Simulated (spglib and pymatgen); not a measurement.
## ReTc structure problem

```
ReTc
1.0
    2.74930     0.00000     0.00000
   -1.37465     2.38096     0.00000
    0.00000     0.00000     4.44027
Tc Re
1 1
Direct
  0.66667   0.33333   0.00000
  0.00000   0.00000   0.50000
```

Compute the reciprocal basis b1, b2, b3 (a_i·b_j = 2π δ_ij).

rows in 1/Å:
```
2.2854  1.3195  0.0000
0.0000  2.6389  0.0000
0.0000  0.0000  1.4150
```

Zone volume 8.534 Å⁻³.

How many irreducible k-points remain of a Γ-centred 9×9×5 mesh, with time reversal?

36 of 405.

The structure is the DFT-relaxed one (GGA, GGA+U or r2SCAN) of Materials Project entry mp-1186915. Analysis: spglib and pymatgen, 0.01 Å.
